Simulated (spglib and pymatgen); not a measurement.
## Tb$_{3}$Al$_{2}$ structure problem

This cell was written in a non-standard basis with a shifted origin.

```
Tb3Al2
1.0
    8.23793     8.23793    -7.65074
    8.23793     8.23793     0.00000
    0.00000    -8.23793     0.00000
Al Tb
8 12
Direct
  0.88820   0.88524   0.94321
  0.38820   0.88524   0.17767
  0.88820   0.11970   0.41213
  0.38820   0.11970   0.17767
  0.77278   0.50066   0.17767
  0.77278   0.73512   0.17767
  0.27278   0.50066   0.94321
  0.27278   0.73512   0.41213
  0.08049   0.46153   0.48037
  0.58049   0.15883   0.17767
  0.33049   0.56018   0.67767
  0.08049   0.01329   0.17767
  0.08049   0.15883   0.87497
  0.08049   0.60707   0.17767
  0.83049   0.56018   0.67767
  0.58049   0.46153   0.17767
  0.83049   0.06018   0.67767
  0.58049   0.60707   0.77145
  0.58049   0.01329   0.58389
  0.33049   0.06018   0.67767
```

Q: Reduce this cell to its standard setting and name the space group.

A: Tetragonal, point group 4/mmm, Pearson symbol tP20; the primitive cell holds 20 atoms. Sites, in one of the equivalent choices of origin:

Space group P4₂/mnm (No. 136); a = b = 8.2379 Å, c = 7.6507 Å, α = β = γ = 90.00°

| atom | site | symmetry | x | y | z |
|---|---|---|---|---|---|
| Tb | 4f | m.2m | 0.2969 | 0.2969 | 0.0000 |
| Tb | 4d | -4.. | 0.0000 | 0.5000 | 0.2500 |
| Tb | 4g | m.2m | 0.3487 | 0.3487 | 0.5000 |
| Al | 8j | ..m | 0.1172 | 0.1172 | 0.3077 |

Coordinates from mp-980938 of the Materials Project (computed, not measured). (spglib and pymatgen; tolerance 0.01 Å.)
